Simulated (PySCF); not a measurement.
Gas-phase reaction: 2 BF3 + 3 Cl2 = 2 BCl3 + 6 F

Energies from PySCF, thermal terms from the rigid-rotor harmonic-oscillator model, ideal gas at 1 bar. 'Table' is the NASA 1993 thermochemical table (part measured, part estimated). † marks an energy on the PBE0/def2-TZVP geometry and frequencies. MP2 freezes the core. Open shells (unrestricted): F (multiplicity 2, electronic degeneracy 6); the rest are closed-shell singlets. Spin-orbit splitting is ignored; it lowers the true energy and changes the entropy of F. MP2 isn't extrapolated to the basis-set limit; its ΔH°(298 K) is 1795.9 kJ in def2-SVP and 1966.7 kJ in def2-TZVPP. The harmonic model lacks anharmonicity and excited electronic states, which grow with temperature; levels with a mode under 35 cm⁻¹ are left out.

log10 K (1 bar standard state):

```
T (K)   table  BLYP/def2-TZVP†  MP2/def2-SVP†  MP2/def2-TZVPP†
-----  ------  ---------------  -------------  ---------------
600    -150.0           -154.6         -136.9           -151.7
800    -107.3           -110.8          -97.5           -108.6
1200    -64.5            -66.8          -57.9            -65.3
1400    -52.3            -54.2          -46.6            -52.9
1600    -43.0            -44.7          -38.0            -43.6
```
Ten kJ in ΔG° is worth 0.87 decades in K at 600 K and 0.33 at 1600 K.
